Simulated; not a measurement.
The gradient vanishes at this geometry of TiCl2(CH3)2 (point group Cs).

```xyz
11

Ti    -0.6109     0.0000    -0.5330
C     -0.7253     0.0000     1.5012
H     -1.7765     0.0000     1.8041
H     -0.2310    -0.8969     1.8881
H     -0.2310     0.8969     1.8881
C      1.3838     0.0000    -0.9689
H      1.9384     0.0000    -0.0241
H      1.6403    -0.8952    -1.5421
H      1.6403     0.8952    -1.5421
Cl    -1.5141     1.8730    -1.2358
Cl    -1.5141    -1.8730    -1.2358
```
Charge 0, spin multiplicity 1.

Question: A frequency calculation with PBE0/def2-TZVP, restricted follows. What does it show?

Answer: First-order saddle, 97i cm⁻¹. Modes (cm⁻¹): 97i, 106, 127, 137, 141, 156, 164, 403, 433, 450, 501, 505, 568, 578, 578, 1140, 1152, 1398, 1398, 1406, 1406, 3025, 3030, 3127, 3128, 3133, 3141. The lowest imaginary mode moves mainly H7, H8, H9. Stepping along it and relaxing lowers the energy by 0.59 kcal/mol: the bonds are kept, in a shape that is tetrahedral (that point against this one: another conformation, C–Ti–C–H torsions 60/180° against 0/60/119/180°), and the point group is then C2v (minimum).
